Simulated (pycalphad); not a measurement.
# Phase fractions of Mg-0.4Cu-5.72Al (at.%)

Computed with pycalphad from the COST 507 light-alloy database (1999), at 1 atm. The database dates from 1999; later assessments differ in places, in temperatures and in the compounds included. Phase fractions are per mole of atoms. Kinetics are ignored, which matters at the lower temperatures.

| T (K) | LIQUID | HCP_A3 | LAVES_C36 | QPHASE | TAU | ALMG_GAMMA |
|---|---|---|---|---|---|---|
| 900 | 1.000 | - | - | - | - | - |
| 875 | 0.638 | 0.362 | - | - | - | - |
| 850 | 0.319 | 0.681 | - | - | - | - |
| 825 | 0.180 | 0.820 | - | - | - | - |
| 800 | 0.112 | 0.888 | - | - | - | - |
| 775 | 0.077 | 0.923 | - | - | - | - |
| 750 | - | 0.987 | 0.013 | - | - | - |
| 725 | - | 0.987 | 0.013 | - | - | - |
| 700 | - | 0.987 | 0.013 | - | - | - |
| 675 | - | 0.979 | - | 0.021 | - | - |
| 650 | - | 0.979 | - | 0.021 | - | - |
| 625 | - | 0.979 | - | 0.021 | - | - |
| 600 | - | 0.979 | - | 0.021 | - | - |
| 575 | - | 0.979 | - | 0.021 | - | - |
| 550 | - | 0.966 | - | 0.004 | 0.030 | - |
| 525 | - | 0.961 | - | - | 0.039 | - |
| 500 | - | 0.949 | - | - | 0.041 | 0.011 |
| 475 | - | 0.933 | - | - | 0.040 | 0.027 |
| 450 | - | 0.919 | - | - | 0.040 | 0.041 |
| 425 | - | 0.908 | - | - | 0.040 | 0.052 |
| 400 | - | 0.899 | - | - | 0.040 | 0.062 |
| 375 | - | 0.891 | - | - | 0.039 | 0.070 |
| 350 | - | 0.885 | - | - | 0.039 | 0.076 |

Database names, with the compositions (at.%) that they take in these runs: LAVES_C36: Al 36 Mg 33 Cu 30; QPHASE: Al 44 Mg 37 Cu 19; TAU: Al 48-50 Mg 40 Cu 10; ALMG_GAMMA: Mg 59 Al 41. HCP_A3 is hcp.
